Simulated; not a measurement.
# MgGaSiH (built on the sites of a database entry of SrGaSiH): from the cell to its phonons, part 2 of 2

Aim: the phonons of MgGaSiH (built on the sites of a database entry of SrGaSiH) at a cell relaxed beforehand at this level. After the zone centre comes a 3×3×2 q mesh on a 12×12×8 k mesh.

DFT PBEsol, scalar-relativistic, plane waves, PAW.

So far. Step 2 (Modes at Γ): Before it was imposed, the acoustic sum rule was missed by 6.1e-5 eV/Å². Small misses are needed for a sound result but don't prove that mesh and cutoff are converged. The lowest optical mode is real, 110 cm⁻¹.

The structure was built from a prototype and need not be the compound's stable phase.

## 3. The dispersion (continued)

Tetrahedra on a 18×18×14 mesh, mean over bins of 20 cm-1. Interpolated from a 3×3×2 q mesh. Table of phonon density of states by wavenumber; read off at these points:

```csv
wavenumber (cm⁻¹),phonon density of states (1/cm⁻¹/cell)
-410,0
-350,2.4e-4
-290,3.8e-4
-230,5.0e-4
-150,8.3e-4
-90,0.00177
-30,0.00728
30,0.0132
70,0.0449
90,0.0242
110,0.0482
150,0.0350
210,0.00218
230,0.0391
290,0.0034
330,0.0477
350,0.0312
410,0.007
470,0.0143
530,0.0111
590,0
650,0
710,0
790,0
850,0
910,0
970,0
1030,0
1090,0
1150,0
1230,0
1290,0
1350,0.0167
1370,0.0204
1410,0
```

The partial phonon density of states has structure finer than the step of the table below, so its rows give means over 100 cm⁻¹, whole bins alone (the curve runs from -405 to 1449 cm⁻¹). Peaks (cm⁻¹: height): Ga 61.3: 0.0230, 236.2: 0.0132, 329.4: 0.00754; H 492.7: 0.0168, 1355.4: 0.0175; Mg 119.6: 0.0285; Si 61.3: 0.00772, 236.2: 0.0138, 341.1: 0.0299.

Phonopy on the run's constants, 17x17x13 mesh, Gaussian sigma 13.2 cm-1. Interpolated from a 3×3×2 q mesh. Partial phonon density of states against wavenumber; means over each step; values in 1/cm⁻¹/cell:

```csv
wavenumber (cm⁻¹),Ga,H,Mg,Si
-300,1.6e-5,3.0e-4,3.3e-6,6.4e-5
-200,9.1e-5,3.2e-4,2.1e-5,1.4e-4
-100,0.00101,3.2e-4,2.5e-4,9.0e-4
0,0.00512,2.3e-4,0.00196,0.00278
100,0.0125,4.0e-4,0.0200,0.00437
200,0.00622,7.0e-4,0.00725,0.00457
300,0.00395,0.00122,2.7e-4,0.0110
400,9.3e-4,0.00366,1.4e-4,0.00544
500,2.4e-5,0.0124,1.0e-4,6.8e-4
600,7.3e-7,5.0e-4,4.1e-6,1.4e-5
700,0,0,0,0
800,0,0,0,0
900,0,0,0,0
1000,0,0,0,0
1100,0,0,0,0
1200,0,0,0,0
1300,3.9e-5,0.00413,0,1.2e-6
```

Symmetry leaves 6 wavevectors to solve. The lowest mode among them, the acoustic zeros apart, lies at q = (0.333, 0.333, 0) and is imaginary, 402.3i cm⁻¹, so the energy falls along it.

## 4. Isotope substitution, element Ga, natural mass 69.723 amu

An isotope changes the mass and not the force constants, so no new electronic calculation is needed; the shifts show which modes move this element.

The same force constants with the mass of Ga changed from 69.723 to 70.925 u (phonopy, no LO-TO term). Both lists are sorted by frequency; levels can cross, so a row need not hold one and the same mode. Modes under 3 cm⁻¹ are left out. Isotope shifts, by row, the first 40 of 45 rows:

```csv
q,rank,natural mass (cm⁻¹),changed mass (cm⁻¹)
0 0 0,4,110.4,110.2
0 0 0,5,110.4,110.2
0 0 0,6,150.5,150.2
0 0 0,7,230.2,229.7
0 0 0,8,318.4,317.6
0 0 0,9,318.4,317.6
0 0 0,10,446.3,446.3
0 0 0,11,446.3,446.3
0 0 0,12,1341,1341
0 0 -0.5,1,61.65,61.36
0 0 -0.5,2,61.65,61.36
0 0 -0.5,3,103.2,103.1
0 0 -0.5,4,103.2,103.1
0 0 -0.5,5,108,107.4
0 0 -0.5,6,158.5,158.2
0 0 -0.5,7,253.6,253.4
0 0 -0.5,8,321.6,320.9
0 0 -0.5,9,321.6,320.9
0 0 -0.5,10,482.1,482.1
0 0 -0.5,11,482.1,482.1
0 0 -0.5,12,1398,1398
0 0.3333 0,1,-24.65,-24.51
0 0.3333 0,2,74.49,74.08
0 0.3333 0,3,84.02,83.67
0 0.3333 0,4,93.63,93.62
0 0.3333 0,5,141.6,141.5
0 0.3333 0,6,156.1,155.8
0 0.3333 0,7,243.8,243.1
0 0.3333 0,8,308.7,307.9
0 0.3333 0,9,347.9,347.4
0 0.3333 0,10,416,416
0 0.3333 0,11,526.8,526.8
0 0.3333 0,12,1372,1372
0 0.3333 -0.5,1,-35.08,-34.97
0 0.3333 -0.5,2,33.58,33.44
0 0.3333 -0.5,3,69.93,69.55
0 0.3333 -0.5,4,121.2,120.9
0 0.3333 -0.5,5,130.7,130.5
0 0.3333 -0.5,6,169.2,169
0 0.3333 -0.5,7,229.9,228.8
```

A mode of this element alone would shift by -0.85 %. The highest zone-centre frequency without the field goes from 1341.0 to 1340.9 cm⁻¹ (-0.0 %). The product of the frequency ratios over all optical modes at Γ is 0.989; the product rule, (m/m′)^(3k/2) (M′/M)^(3/2) with k = 1 such atoms and M the mass of the cell, gives 0.989.

## 5. Isotope substitution, element H, natural mass 1.008 amu

The same for H, from 1.01 to 2.01 u.

A mode of this element alone would shift by -29.26 %. The highest zone-centre frequency without the field goes from 1341.0 to 954.2 cm⁻¹ (-28.8 %). The product of the frequency ratios over all optical modes at Γ is 0.358; the product rule, (m/m′)^(3k/2) (M′/M)^(3/2) with k = 1 such atoms and M the mass of the cell, gives 0.358.

## 6. Another isotope, element Mg, natural mass 24.305 amu

The same for Mg, from 24.30 to 25.98 u.

A mode of this element alone would shift by -3.28 %. The highest zone-centre frequency without the field goes from 1341.0 to 1341.0 cm⁻¹ (+0.0 %). The product of the frequency ratios over all optical modes at Γ is 0.923; the product rule, (m/m′)^(3k/2) (M′/M)^(3/2) with k = 1 such atoms and M the mass of the cell, gives 0.923.

## 7. Another isotope, element Si, natural mass 28.085 amu

The same for Si, from 28.09 to 29.97 u.

A mode of this element alone would shift by -3.20 %. The highest zone-centre frequency without the field goes from 1341.0 to 1340.9 cm⁻¹ (-0.0 %). The product of the frequency ratios over all optical modes at Γ is 0.928; the product rule, (m/m′)^(3k/2) (M′/M)^(3/2) with k = 1 such atoms and M the mass of the cell, gives 0.928.

## 8. Outcome

```json
{
 "space group (within 0.01 Å)": "P3m1",
 "volume per atom": "15.5 Å³",
 "electronic character": "no gap on this mesh",
 "highest optical mode at the zone centre (no LO-TO term)": "1341 cm⁻¹",
 "lowest optical zone-centre mode": "110 cm⁻¹",
 "lowest mode on the q mesh (acoustic modes at Γ apart)": "-402 cm⁻¹",
 "highest frequency on the path or at a solved wavevector": "1398 cm⁻¹",
 "imaginary modes on the 3×3×2 q mesh": "yes"
}
```

**Reading.** Modes are clearly imaginary (beyond 10i cm⁻¹) at 4 of the 6 irreducible wavevectors, most at q = (0.333, 0.333, 0) (402.3i cm⁻¹), so this structure is not a minimum of the energy. The optical modes at Γ span 110 to 1341 cm⁻¹. The highest mode in this list at Γ, 1341.0 cm⁻¹, is mostly motion of H (99 % of the kinetic energy). With no gap, or one that is small against the smearing, the frequencies hang on the k mesh and the smearing, most of all near Kohn anomalies. A phonon run warned that its eigensolver left some bands unconverged in a pass. The starting cell was built on a prototype and not taken from a measurement, so the phase need not exist. These are harmonic frequencies at zero temperature: anharmonic shifts, linewidths and thermal expansion are left out.

Wall times in the study that this comes from, which may hold more runs than are used here (PBEsol, MgGaSiH, cutoff 420 eV), all on 4 threads of Arm Neoverse V1, shared host:

| run | atoms | k-mesh | q-mesh | runs | wall time |
| --- | --- | --- | --- | --- | --- |
| SCF | 4 | 6×6×4 | – | 1 | 1.3 s |
| cell relaxation | 4 | 6×6×6 | – | 1 | 7.5 s |
| cell relaxation | 4 | 12×12×8 | – | 2 | 13 to 17 s each |
| DFPT phonons | 4 | 12×12×8 | – | 1 | 89 s |
| DFPT phonons | 4 | 12×12×8 | 3×3×2 | 1 | 21 min |
| SCF | 12 | 8×6×6 | – | 7 | 12 to 15 s each |
| cell relaxation | 12 | 8×6×6 | – | 1 | 1.9 min |
| SCF | 12 | 8×8×8 | – | 8 | 45 to 94 s each |

[Logs are printed without paths, hosts, clocks, repeated set-up lines and the standing remarks that a program may print on its own settings, such as how far it seeks lower states.]

[Hosts, paths, dates, database ids (printed as entryN), source tags and the programs' standing remarks are cut or masked in the printed files.]
